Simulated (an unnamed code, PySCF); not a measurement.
Isomers of H4Si2: 1 is [SiH2]=[SiH2], 2 is [SiH][SiH3]; one conformer of each (the lowest of an xTB search), B3LYP-D3(BJ)/def2-TZVP minima.
Isomer 1 (charge 0, multiplicity 1):
```xyz
6

Si     1.055    -0.002     0.227
Si    -1.055     0.002    -0.227
H      1.837     1.238     0.036
H      1.849    -1.220    -0.039
H     -1.849     1.220     0.039
H     -1.837    -1.238    -0.036
```
Isomer 2 (charge 0, multiplicity 1):
```xyz
6

Si     1.67491    -0.78387    -0.39818
Si    -0.58324    -0.04841    -0.07259
H      2.13510     0.41538     0.42114
H     -0.74066     1.32635    -0.62321
H     -0.88030     0.00403     1.38583
H     -1.60581    -0.91349    -0.71299
```

No zero-point or thermal terms.

Codes used: unnamed code (Gaussian basis) for Hartree–Fock, density functionals and correlated methods; PySCF for the dispersion terms.

Task: One of these levels gives 0.275 eV for the electronic energy of isomer 2 less that of isomer 1. Which one is it?
A. BHLYP/def2-TZVPP
B. CAM-B3LYP/def2-TZVPP
C. BLYP-D4/def2-TZVPP
D. B3LYP/def2-TZVPP

Result: D, B3LYP/def2-TZVPP. The others give 0.348 (BLYP-D4/def2-TZVPP), 0.175 (BHLYP/def2-TZVPP), 0.203 (CAM-B3LYP/def2-TZVPP)

The unnamed code is a quantum-chemistry and plane-wave program.
